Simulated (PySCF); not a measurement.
Gas-phase reaction: 2 SiF₃ + 2 O → Si₂O₂ + 3 F₂

Computed with PySCF and rigid-rotor harmonic-oscillator thermochemistry at 1 bar. † marks an energy on the PBE0/def2-TZVP geometry and frequencies; other levels use their own. MP2 and CCSD(T) freeze the core. 6-31G* has spherical d functions here. Open shells (unrestricted): SiF₃ (multiplicity 2), O (multiplicity 3); the rest are closed-shell singlets. Spin-orbit splitting is ignored; it lowers the true energy and changes the entropy of O. Si₂O₂: computed as isolated molecules; such fragments, hydroxides, amides, oligomers or adducts are transient or little studied in the gas. MP2 isn't extrapolated to the basis-set limit. CCSD(T) isn't extrapolated to the basis-set limit.

```json
[
 {"level": "BLYP/def2-TZVP†", "ΔH°(298 K), kJ": "___"},
 {"level": "CCSD(T)/def2-SVP†", "ΔH°(298 K), kJ": "1047"},
 {"level": "HF/6-31G*", "ΔH°(298 K), kJ": "1696"},
 {"level": "M06-2X/def2-TZVP†", "ΔH°(298 K), kJ": "___"},
 {"level": "MP2/def2-SVP†", "ΔH°(298 K), kJ": "___"},
 {"level": "MP2/def2-TZVPP†", "ΔH°(298 K), kJ": "___"},
 {"level": "PBE/def2-TZVP†", "ΔH°(298 K), kJ": "914"},
 {"level": "PBE0/def2-SVP†", "ΔH°(298 K), kJ": "1012"},
 {"level": "r2SCAN/def2-TZVP†", "ΔH°(298 K), kJ": "1110"},
 {"level": "LDA/def2-TZVP†", "ΔH°(298 K), kJ": "810"},
 {"level": "ωB97X-V/def2-TZVP†", "ΔH°(298 K), kJ": "1055"}
]
```

Task: Some entries are withheld; supply them.

Result: 
- BLYP/def2-TZVP†, ΔH°(298 K), kJ: 940
- M06-2X/def2-TZVP†, ΔH°(298 K), kJ: 1132
- MP2/def2-SVP†, ΔH°(298 K), kJ: 1111
- MP2/def2-TZVPP†, ΔH°(298 K), kJ: 1142
